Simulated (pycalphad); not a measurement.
**Phase fractions of Mn-91.2Fe (at.%)**

All values are pycalphad results on the COST 507 light-alloy database (1999) (1 atm), not direct measurements. These are 1990s assessments: newer ones move some temperatures and phases. Amounts are mole fractions of atoms. Diffusion is slow at the low end, where real alloys seldom reach equilibrium.

| T (K) | LIQUID | BCC_A2 | FCC_A1 | CBCC_A12 |
|---|---|---|---|---|
| 950 | - | - | 1.000 | - |
| 850 | - | 0.542 | 0.458 | - |
| 750 | - | 0.741 | 0.259 | - |
| 650 | - | 0.823 | 0.177 | - |
| 550 | - | 0.858 | 0.142 | - |

FCC_A1 is fcc; BCC_A2 is bcc; CBCC_A12 is α-Mn.
